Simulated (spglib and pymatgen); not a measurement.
Simulated powder pattern, Cu Kα, λ = 1.54184 Å (kinematic, ideal powder, no thermal factors, no anomalous dispersion; the 14 strongest lines at most, above 1 %, up to 2θ = 90°):

```csv
2θ (°),I/Imax (%)
11.03,81
19.66,46
26.89,20
27.27,46
28.49,100
31.89,44
32.79,43
33.26,26
37.44,22
39.18,55
39.93,26
43.80,33
50.21,33
52.08,31
```

Task: Which structure gives this pattern?
(A) CsHoMnSe3, Cmcm (No. 63), a = 4.2426 Å, b = 16.1910 Å, c = 11.0252 Å, α = β = γ = 90.00°
(B) CsDyZnSe3, Cmcm (No. 63), a = 4.2152 Å, b = 16.0896 Å, c = 10.9934 Å, α = β = γ = 90.00°
(C) CsHoZnSe3, Cmcm (No. 63), a = 4.1337 Å, b = 16.0450 Å, c = 10.9257 Å, α = β = γ = 90.00°
(D) CsTmZnSe3, Cmcm (No. 63), a = 4.1393 Å, b = 16.2743 Å, c = 10.9120 Å, α = β = γ = 90.00°

Result: C, CsHoZnSe3, Cmcm (No. 63), a = 4.1337 Å, b = 16.0450 Å, c = 10.9257 Å, α = β = γ = 90.00°

Other candidates: CsHoMnSe3, DFT-relaxed, Materials Project mp-1213649; CsDyZnSe3, DFT-relaxed, Materials Project mp-1102146; CsTmZnSe3, DFT-relaxed, Materials Project mp-505713.

The structure is the DFT-relaxed one (GGA, GGA+U or r2SCAN) of Materials Project entry mp-505712. Analysis: spglib and pymatgen, 0.01 Å.
